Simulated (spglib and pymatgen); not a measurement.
A powder of YbSn is tetragonal.

Simulated powder pattern, Ag Kα, λ = 0.560885 Å (kinematic, ideal powder, no thermal factors, no anomalous dispersion; the 18 strongest lines at most, above 1 %, up to 2θ = 30°):

```json
[
 {"2θ (°)": "7.13", "I/Imax (%)": "2.5"},
 {"2θ (°)": "9.26", "I/Imax (%)": "2.9"},
 {"2θ (°)": "11.69", "I/Imax (%)": "100"},
 {"2θ (°)": "13.10", "I/Imax (%)": "38"},
 {"2θ (°)": "14.28", "I/Imax (%)": "15"},
 {"2θ (°)": "14.93", "I/Imax (%)": "2.0"},
 {"2θ (°)": "17.05", "I/Imax (%)": "1.5"},
 {"2θ (°)": "18.57", "I/Imax (%)": "15"},
 {"2θ (°)": "19.43", "I/Imax (%)": "26"},
 {"2θ (°)": "22.00", "I/Imax (%)": "36"},
 {"2θ (°)": "23.45", "I/Imax (%)": "15"},
 {"2θ (°)": "23.51", "I/Imax (%)": "15"},
 {"2θ (°)": "25.31", "I/Imax (%)": "1.0"},
 {"2θ (°)": "26.38", "I/Imax (%)": "5.1"},
 {"2θ (°)": "28.80", "I/Imax (%)": "1.9"},
 {"2θ (°)": "28.94", "I/Imax (%)": "7.6"},
 {"2θ (°)": "29.57", "I/Imax (%)": "7.1"}
]
```

Q: Assign Miller indices and find the cell.

A: Centring P, a = 3.4757 Å, b = 3.4757 Å, c = 4.5111 Å, α = 90.00°, β = 90.00°, γ = 90.00°. Lines: 7.13° (001), 9.26° (100), 11.69° (101), 13.10° (110), 14.28° (002), 14.93° (111), 17.05° (102), 18.57° (200), 19.43° (112), 22.00° (211), 23.45° (103), 23.51° (202), 25.31° (212), 26.38° (220), 28.80° (004), 28.94° (301), 29.57° (310). The structure behind the pattern has space group P4/mmm (No. 123); the lines alone need not fix it.

The structure is the DFT-relaxed one (GGA, GGA+U or r2SCAN) of Materials Project entry mp-2806. (spglib and pymatgen; tolerance 0.01 Å.)
